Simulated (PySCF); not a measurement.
Gas-phase reaction: 3 InCH₃ + 6 H₂ + C₆H₆ = 3 In(CH₃)₃

Computed with PySCF and rigid-rotor harmonic-oscillator thermochemistry at 1 bar. † marks an energy on the PBE0/def2-TZVP geometry and frequencies; other levels use their own. All species are closed-shell singlets. B3LYP is the form with VWN-RPA correlation. In: scalar-relativistic def2 core potential, no spin-orbit coupling. Methyl groups turn as free rotors in In(CH₃)₃. InCH₃: computed as isolated molecules; such fragments, hydroxides, amides, oligomers or adducts are transient or little studied in the gas. The harmonic model lacks anharmonicity and excited electronic states, which grow with temperature; levels with a mode under 35 cm⁻¹ are left out. Soft modes under 120 cm⁻¹ make the harmonic entropy rough for In(CH₃)₃.

ΔH° and ΔS° at 298 K: B3LYP/def2-TZVP† -228 kJ, -716 J/K; BLYP/def2-TZVP† -153 kJ, -716 J/K; M06-2X/def2-TZVP† -327 kJ, -716 J/K; PBE/def2-SVP -281 kJ, -715 J/K; PBE/def2-TZVP† -291 kJ, -716 J/K; r2SCAN/def2-TZVP† -336 kJ, -716 J/K.

Task: With the heat capacities included, give log10 K (1 bar) at 500, 600, 1000, 1200, 2500 K from B3LYP/def2-TZVP†, BLYP/def2-TZVP†, M06-2X/def2-TZVP†, PBE/def2-SVP, PBE/def2-TZVP†, r2SCAN/def2-TZVP†.

Result: 
```json
[
 {"T (K)": "500", "B3LYP/def2-TZVP†": "-13.9", "BLYP/def2-TZVP†": "-21.8", "M06-2X/def2-TZVP†": "-3.6", "PBE/def2-SVP": "-8.3", "PBE/def2-TZVP†": "-7.4", "r2SCAN/def2-TZVP†": "-2.6"},
 {"T (K)": "600", "B3LYP/def2-TZVP†": "-18.1", "BLYP/def2-TZVP†": "-24.6", "M06-2X/def2-TZVP†": "-9.5", "PBE/def2-SVP": "-13.4", "PBE/def2-TZVP†": "-12.7", "r2SCAN/def2-TZVP†": "-8.7"},
 {"T (K)": "1000", "B3LYP/def2-TZVP†": "-26.7", "BLYP/def2-TZVP†": "-30.6", "M06-2X/def2-TZVP†": "-21.5", "PBE/def2-SVP": "-23.7", "PBE/def2-TZVP†": "-23.4", "r2SCAN/def2-TZVP†": "-21.0"},
 {"T (K)": "1200", "B3LYP/def2-TZVP†": "-28.8", "BLYP/def2-TZVP†": "-32.1", "M06-2X/def2-TZVP†": "-24.5", "PBE/def2-SVP": "-26.3", "PBE/def2-TZVP†": "-26.1", "r2SCAN/def2-TZVP†": "-24.1"},
 {"T (K)": "2500", "B3LYP/def2-TZVP†": "-34.0", "BLYP/def2-TZVP†": "-35.5", "M06-2X/def2-TZVP†": "-31.9", "PBE/def2-SVP": "-32.6", "PBE/def2-TZVP†": "-32.7", "r2SCAN/def2-TZVP†": "-31.7"}
]
```
